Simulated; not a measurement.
Worked example: self-consistent single point of PbF₂ (I4mm, 3 atoms in the cell) in the unnamed code.

Computed with PBEsol, default PAW files made with PBE (plane waves; the unnamed code).

The change in words: lattice scaled by 0.98; basis.ecutwfc: 420 eV → 630 eV. Reference geometry:
```yaml
crystal:
  lattice:
    - [0.00000, 2.95515, 2.95515]
    - [2.95515, 0.00000, 2.95515]
    - [2.95515, 2.95515, 0.00000]
  atoms:
    - { symbol: Pb, position: [0.00846, 0.00846, 0.99154] }
    - { symbol: F, position: [0.25000, 0.25000, 0.25000] }
    - { symbol: F, position: [0.75000, 0.75000, 0.75000] }
```

Reference input (self-consistent single point, DFT, PBEsol, plane waves, default PAW files made with PBE): basis.ecutwfc = 420 eV; kpoints.mp_grid.grid = 7 7 7; hamiltonian.xc = pbesol; hamiltonian.pseudopotentials = {kind: paw} (the program's default PAW files); scf.occupations.method = fermi_dirac; scf.occupations.width = 0.02 eV. This run's input differs from it in these lines:

Input for the unnamed code:
```diff
@@ -3,11 +3,11 @@
   lattice:
-    - [0.000000, 2.955150, 2.955150]
-    - [2.955150, 0.000000, 2.955150]
-    - [2.955150, 2.955150, 0.000000]
+    - [0.000000, 2.896047, 2.896047]
+    - [2.896047, 0.000000, 2.896047]
+    - [2.896047, 2.896047, 0.000000]
   atoms:
-    - { symbol: Pb, position_ang: [0.000000, 0.000000, 0.050001] }
-    - { symbol: F, position_ang: [1.477575, 1.477575, 1.477575] }
-    - { symbol: F, position_ang: [4.432725, 4.432725, 4.432725] }
+    - { symbol: Pb, position_ang: [-0.000000, -0.000000, 0.049001] }
+    - { symbol: F, position_ang: [1.448023, 1.448023, 1.448023] }
+    - { symbol: F, position_ang: [4.344070, 4.344070, 4.344070] }
 basis:
-  ecutwfc: 420.0
+  ecutwfc: 630.0
 kpoints:
```

Output, abridged:

```
SCF iter   1: F=—  HF=-13357.226091 eV  |F-HF|=—  |Δ(HF+E_count)|=         —  Δρ=1.43e-2  dr2=6.78e-2  ethr=1.77e-3  ⟨swp⟩=5.8  Hψ=3592  notcnv=0
all-band conjugate gradients solve this SCF's bands
preconditioner: auto → none
SCF iter   2: F=—  HF=-13357.214819 eV  |F-HF|=—  |Δ(HF+E_count)|=   1.13e-2  Δρ=9.04e-3  dr2=2.40e-2  ethr=2.42e-4  ⟨swp⟩=2.5  Hψ=1805  notcnv=0
SCF iter   3: F=—  HF=-13357.207861 eV  |F-HF|=—  |Δ(HF+E_count)|=   6.96e-3  Δρ=7.07e-4  dr2=1.29e-4  ethr=8.57e-5  ⟨swp⟩=2.6  Hψ=1321  notcnv=0
SCF iter   4: F=—  HF=-13357.207885 eV  |F-HF|=—  |Δ(HF+E_count)|=   2.43e-5  Δρ=1.98e-4  dr2=6.01e-6  ethr=4.60e-7  ⟨swp⟩=2.0  Hψ=1198  notcnv=0
SCF iter   5: F=—  HF=-13357.207893 eV  |F-HF|=—  |Δ(HF+E_count)|=   7.67e-6  Δρ=2.89e-5  dr2=3.16e-7  ethr=2.15e-8  ⟨swp⟩=2.0  Hψ=1200  notcnv=0
SCF iter   6: F=-13357.207892 eV  HF=-13357.207892 eV  |F-HF|=9.38e-9  |Δ(HF+E_count)|=   1.44e-7  Δρ=6.12e-6  dr2=1.12e-8  ethr=3.57e-10  ⟨swp⟩=6.7  Hψ=3446  notcnv=0
SCF 1 converged in 6 iterations: F = -13357.207892 eV  dr2 = 1.12e-8
Free energy (F): -13357.207892 eV
Internal energy: -13357.207892 eV  (E = F + TS)
E sigma→0 (E₀):  -13357.207892 eV
Fermi energy:    8.160226 eV
--- Forces (eV/Å), atoms counted from 1 ---
  atom   1  Pb    -0.00000000     0.00000000    -0.11660936
  atom   2  F      0.00000000     0.00000000     0.05832397
  atom   3  F      0.00000000    -0.00000000     0.05832397
--- Stress (GPa, compression-positive) ---
        4.827640       0.000000       0.000000
        0.000000       4.827640       0.000000
        0.000000       0.000000       4.835984
  P = ⅓ Tr σ = 4.8304 GPa (48.304 kbar)
  The stress holds the Pulay correction. Without it, at fixed plane waves, as pw.x and ABINIT print it: P = 4.8225 GPa
```

The run converged in 6 iterations. Against the reference run the free energy rises by 9.1 meV/atom, the pressure goes from -0.39 to 4.83 GPa, the largest force goes from 0.067 to 0.117 eV/Å and the gap on the mesh goes from 4.348 to 4.313 eV.

The starting cell has typed, rounded lattice constants, without a prior relaxation at this level. Its lattice was rescaled by up to half a per cent. One atom was moved a little off its site on purpose. For this run, on top of that: lattice scaled by 0.98. Spin-orbit coupling is off. The unnamed code's pressure includes its estimate of the finite-basis (Pulay) stress.
